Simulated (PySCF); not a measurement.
Bonds broken one at a time in the series Al CH3-H. All species are isolated molecules in the gas phase. Strings in code marks are SMILES.

The dipole moment from two functionals at the same geometries (PBE0-D4/def2-TZVP), both in PySCF: PBE-D3(BJ)/def2-TZVP and PBE0-D4/def2-TZVP. 

```json
[
 {"species": "radical fragment (`[CH3]`)", "PBE-D3(BJ)/def2-TZVP (D)": "0.00", "PBE0-D4/def2-TZVP (D)": "0.00"},
 {"species": "whole molecule (`[AlH]([CH3])[CH3]`)", "PBE-D3(BJ)/def2-TZVP (D)": "0.71", "PBE0-D4/def2-TZVP (D)": "0.68"},
 {"species": "radical fragment (`[CH3][AlH]`)", "PBE-D3(BJ)/def2-TZVP (D)": "0.72", "PBE0-D4/def2-TZVP (D)": "0.69"},
 {"species": "whole molecule (`[CH3][AlH2]`)", "PBE-D3(BJ)/def2-TZVP (D)": "0.79", "PBE0-D4/def2-TZVP (D)": "0.76"},
 {"species": "radical fragment (`[AlH2]`)", "PBE-D3(BJ)/def2-TZVP (D)": "0.39", "PBE0-D4/def2-TZVP (D)": "0.43"},
 {"species": "whole molecule (`[AlH3]`)", "PBE-D3(BJ)/def2-TZVP (D)": "0.00", "PBE0-D4/def2-TZVP (D)": "0.00"}
]
```

Over these rows, drawn at random from the members with no instability flagged (it was tested for open shells, ions and some series alone), PBE minus PBE0-D4: mean +0.01 D, from -0.04 D to +0.03 D.
